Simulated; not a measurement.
The gradient vanishes at this geometry of Al(Me)3(NH3).

```xyz
17

Al    -0.2093     0.0930     0.1405
C      0.0227     2.0376    -0.1550
H     -0.0355     2.3241    -1.2124
H      0.9756     2.4222     0.2293
H     -0.7591     2.6131     0.3542
C      0.2481    -0.6086     1.9352
H      1.2028    -0.2269     2.3180
H      0.3037    -1.7038     1.9699
H     -0.5070    -0.3238     2.6774
C     -1.6906    -0.7973    -0.8268
H     -2.6624    -0.5395    -0.3895
H     -1.6300    -1.8924    -0.7966
H     -1.7519    -0.5087    -1.8835
N      1.4079    -0.6266    -0.9456
H      1.4604    -1.6406    -0.9011
H      2.2849    -0.2570    -0.5887
H      1.3396    -0.3647    -1.9253
```
Charge 0, spin multiplicity 1.

Task: Minimum or saddle, according to r2SCAN/def2-TZVP, unrestricted as run?

Result: Minimum. Vibrational wavenumbers (cm⁻¹): 83, 110, 114, 115, 130, 131, 166, 166, 175, 392, 505, 505, 518, 546, 604, 604, 657, 657, 702, 744, 744, 1210, 1211, 1212, 1228, 1444, 1444, 1448, 1457, 1457, 1457, 1651, 1652, 2993, 2993, 2995, 3062, 3063, 3064, 3069, 3070, 3071, 3448, 3567, 3568. No other multiplicity that converged ends lower. At this point <S²> = 0.00.
